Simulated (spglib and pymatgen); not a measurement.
**Ca$_{3}$Ga$_{5}$: one structure**

Here is the system:

```xyz
16
Lattice="2.2209 -5.3454 0.0000 2.2209 5.3454 0.0000 0.0000 0.0000 14.9631" Properties=species:S:1:pos:R:3 pbc="T T T"
Ca     2.2209    -3.9683     3.7408
Ca     2.2209     3.9683    11.2223
Ca     2.2209     0.9674     9.1212
Ca     2.2209    -0.9674     5.8419
Ca     2.2209    -0.9674     1.6397
Ca     2.2209     0.9674    13.3234
Ga     2.2209     3.5805     3.7408
Ga     2.2209    -3.5805    11.2223
Ga     2.2209    -2.2163    13.4698
Ga     2.2209     2.2163     1.4933
Ga     2.2209     2.2163     5.9882
Ga     2.2209    -2.2163     8.9749
Ga     2.2209    -4.1035     0.5005
Ga     2.2209     4.1035    14.4626
Ga     2.2209     4.1035     7.9821
Ga     2.2209    -4.1035     6.9810
```

Problem. Find the space group, the conventional cell and the occupied Wyckoff positions.

Solution. Orthorhombic, point group mmm, Pearson symbol oS32; the primitive cell holds 16 atoms. Sites, in one of the equivalent choices of origin:

Space group Cmcm (No. 63); a = 4.4419 Å, b = 10.6908 Å, c = 14.9631 Å, α = 90.00°, β = 90.00°, γ = 90.00°

```json
[
 {"atom": "Ca", "site": "4c", "symmetry": "m2m", "x": "0.0000", "y": "0.1288", "z": "0.7500"},
 {"atom": "Ca", "site": "8f", "symmetry": "m..", "x": "0.0000", "y": "0.5905", "z": "0.1096"},
 {"atom": "Ga", "site": "4c", "symmetry": "m2m", "x": "0.0000", "y": "0.1651", "z": "0.2500"},
 {"atom": "Ga", "site": "8f", "symmetry": "m..", "x": "0.0000", "y": "0.2927", "z": "0.0998"},
 {"atom": "Ga", "site": "8f", "symmetry": "m..", "x": "0.0000", "y": "0.1162", "z": "0.5335"}
]
```

The structure is the DFT-relaxed one (GGA, GGA+U or r2SCAN) of Materials Project entry mp-30473. By spglib and pymatgen, symprec 0.01 Å.
